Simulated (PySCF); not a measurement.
Gas-phase reaction: 5 SiH2Cl + 3 SiCl → 4 SiCl2 + 2 Si2H5

Method: PySCF energies (xtb for GFN2) plus ideal-gas RRHO corrections (1 bar). † marks an energy on the PBE0/def2-TZVP geometry and frequencies; other levels use their own. MP2 and CCSD(T) freeze the core. 6-31G* has spherical d functions here. Open shells (unrestricted): SiH2Cl (multiplicity 2), SiCl (multiplicity 2, electronic degeneracy 4), Si2H5 (multiplicity 2); the rest are closed-shell singlets. GFN2 has no spin-polarisation term. Spin-orbit splitting is ignored; it lowers the true energy and changes the entropy of SiCl. SiH2Cl, Si2H5: computed as isolated molecules; such fragments, hydroxides, amides, oligomers or adducts are transient or little studied in the gas. MP2 isn't extrapolated to the basis-set limit; its ΔH°(298 K) is -738.4 kJ in def2-SVP and -775.8 kJ in def2-TZVPP. CCSD(T) isn't extrapolated to the basis-set limit; its ΔH°(298 K) is -746.8 kJ in def2-SVP and -773.4 kJ in def2-TZVPP. The harmonic model lacks anharmonicity and excited electronic states, which grow with temperature; levels with a mode under 35 cm⁻¹ are left out. Internal rotation in Si2H5 is treated as a harmonic vibration of one conformer, which makes the entropy rough.

```
level               ΔE electronic, kJ  ΔH°(298 K), kJ  ΔS°(298 K), J/K  ΔG°(1200 K), kJ
------------------  -----------------  --------------  ---------------  ---------------
CCSD(T)/def2-SVP†                -754            -747             -315             -384
GFN2-xTB                         -714            -710             -317             -341
HF/6-31G*                        -489            -483             -323             -110
HF/def2-TZVP†                    -489            -482             -315             -119
M06-2X/def2-TZVP†                -774            -767             -315             -404
MP2/def2-TZVPP†                  -783            -776             -315             -413
PBE/def2-TZVP†                   -782            -774             -315             -411
PBE0/def2-QZVP†                  -752            -745             -315             -382
PBE0/def2-SVP†                   -772            -765             -315             -402
PBE0/def2-TZVP                   -756            -748             -315             -385
ωB97X-V/def2-TZVP†               -794            -787             -315             -424
```
ΔH° is lowest at ωB97X-V/def2-TZVP† and highest at HF/def2-TZVP†. No reference value is set beside these.
